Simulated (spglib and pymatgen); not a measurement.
Here is the system:

```yaml
crystal:
  lattice:
    - [0.00000, 4.47638, 4.47638]
    - [4.47638, 0.00000, 4.47638]
    - [4.47638, 4.47638, 0.00000]
  atoms:
    - { symbol: Cs, position: [0.25000, 0.25000, 0.25000] }
    - { symbol: Cs, position: [0.75000, 0.75000, 0.75000] }
    - { symbol: Pd, position: [0.00000, 0.00000, 0.00000] }
    - { symbol: F, position: [0.21500, 0.78500, 0.21500] }
    - { symbol: F, position: [0.78500, 0.21500, 0.78500] }
    - { symbol: F, position: [0.21500, 0.78500, 0.78500] }
    - { symbol: F, position: [0.78500, 0.21500, 0.21500] }
    - { symbol: F, position: [0.21500, 0.21500, 0.78500] }
    - { symbol: F, position: [0.78500, 0.78500, 0.21500] }
```

Problem. Reduce this cell to its standard setting and name the space group.

Solution. Cubic, point group m-3m, Pearson symbol cF36; the primitive cell holds 9 atoms. Sites, in one of the equivalent choices of origin:

Space group Fm-3m (No. 225); a = 8.9528 Å, b = 8.9528 Å, c = 8.9528 Å, α = 90.00°, β = 90.00°, γ = 90.00°

```tsv
atom	site	symmetry	x	y	z
Cs	8c	-43m	0.2500	0.2500	0.2500
Pd	4a	m-3m	0.0000	0.0000	0.0000
F	24e	4m.m	0.0000	0.0000	0.2150
```

Coordinates from mp-504729 of the Materials Project (computed, not measured). By spglib and pymatgen, symprec 0.01 Å.
